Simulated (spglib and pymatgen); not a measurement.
```cif
data_Ca2Co4Si4
_chemical_formula_sum 'Ca2 Co4 Si4'
_space_group_name_H-M_alt 'I4/mmm'
_space_group_IT_number 139
_space_group_name_Hall '-I 4 2'
_cell_length_a 3.87006
_cell_length_b 3.87006
_cell_length_c 9.87650
_cell_angle_alpha 90.000
_cell_angle_beta 90.000
_cell_angle_gamma 90.000
loop_
_atom_site_label
_atom_site_type_symbol
_atom_site_symmetry_multiplicity
_atom_site_Wyckoff_symbol
_atom_site_fract_x
_atom_site_fract_y
_atom_site_fract_z
_atom_site_occupancy
Ca1 Ca 2 a 0.00000 0.00000 0.00000 1
Co1 Co 4 d 0.00000 0.50000 0.25000 1
Si1 Si 4 e 0.00000 0.00000 0.36625 1
```

### Question
Compute the powder pattern for neutron radiation (λ = 1.5401 Å).

### Answer
Simulated powder pattern, neutron, λ = 1.5401 Å (kinematic, ideal powder, no thermal factors, coherent scattering alone; the 30 strongest lines at most, above 1 %, up to 2θ = 90°):

```tsv
2θ (°)	I/Imax (%)	hkl
17.94	1.0	(002)
24.68	1.1	(101)
32.69	29	(110)
35.77	100	(103)
37.53	54	(112)
46.90	76	(200)
49.68	30	(114)
51.91	30	(105)
60.35	82	(213)
66.17	42	(116)
68.50	42	(220)
71.03	2.2	(107)
72.53	37	(215)
75.78	1.3	(206)
77.18	17	(008)
77.98	14	(310)
79.75	28	(303)
80.82	33	(312)
86.36	10	(118)
89.22	27	(314)
89.52	3.4	(217)
```

The structure is the DFT-relaxed one (GGA, GGA+U or r2SCAN) of Materials Project entry mp-1070152. By spglib and pymatgen, symprec 0.01 Å.
